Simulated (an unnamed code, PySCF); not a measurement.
Gas-phase reaction in SMILES: CC(C)C=O + H+ -> CC(C)C=[OH+]
Each molecule is optimised on its own at B3LYP-D3(BJ)/def2-TZVP (unnamed code), one conformer each, not searched for the lowest. Frequencies are from the unnamed code or PySCF.
Geometry of the first species:
```xyz
13

C     -0.9868    -1.0345    -0.5714
C      0.2349    -0.1271    -0.5322
C      1.5114    -0.8618    -0.0973
C      0.0326     1.0792     0.3547
O     -0.9610     1.3209     0.9886
H     -1.1896    -1.4491     0.4171
H     -1.8755    -0.4871    -0.8844
H     -0.8250    -1.8619    -1.2638
H      0.4211     0.2867    -1.5337
H      1.7453    -1.6630    -0.7989
H      2.3703    -0.1888    -0.0571
H      1.3812    -1.3061     0.8917
H      0.9065     1.7668     0.3973
```
Charge 0, spin multiplicity 1.

Wanted: proton affinity (0 K, with B3LYP-D3(BJ) harmonic zero-point energies), positive where the reaction releases energy, in kcal/mol. Valence correlation only, unless marked. No spin-orbit coupling. No relativistic terms. CBS(X,Y): correlation extrapolated as X^-3; Hartree-Fock from the larger set. The bracket is a focal-point correction in the basis named.

RI-MP2/CBS(cc-pVTZ,cc-pVQZ)+[CCSD(T)-MP2]/cc-pVTZ (unnamed code) gives 188.0 kcal/mol.

Question: Another calculation gave 187.5 kcal/mol. Which level was it?
A) SVWN5/def2-TZVPD (unnamed code)
B) B97M-V/def2-TZVPD (unnamed code)
C) B2PLYP/def2-TZVPD (unnamed code)

Answer: C, B2PLYP/def2-TZVPD (unnamed code). The others give 190.0 (B97M-V), 184.6 (SVWN5) kcal/mol.
